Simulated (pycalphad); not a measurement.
## Effect of Cu content in Mg-Cu

CALPHAD calculation (pycalphad, COST 507 light-alloy database (1999)), 1 atm. The data set is of 1999 and partly superseded. Phase fractions are per mole of atoms.

| alloy | liquidus (K) | first solid | solidus (K) | phases at 720 K |
|---|---|---|---|---|
| Mg-20.88Cu (wt.%) | 839 | HCP_A3 | 760 | HCP_A3 0.73, CUMG2 0.27 |
| Mg-60.25Cu (wt.%) | 838 | CUMG2 | 826 | CUMG2 0.89, LAVES_C15 0.11 |
| Mg-76.2Cu (wt.%) | 1015 | LAVES_C15 | 826 | LAVES_C15 0.68, CUMG2 0.32 |
| Mg-87.83Cu (wt.%) | 1052 | LAVES_C15 | 999 | LAVES_C15 0.79, FCC_A1 0.21 |

Database names, with the compositions (at.%) that they take in these runs: CUMG2: Mg 67 Cu 33; LAVES_C15: Cu 64-69 Mg 31-36. FCC_A1 is fcc; HCP_A3 is hcp.
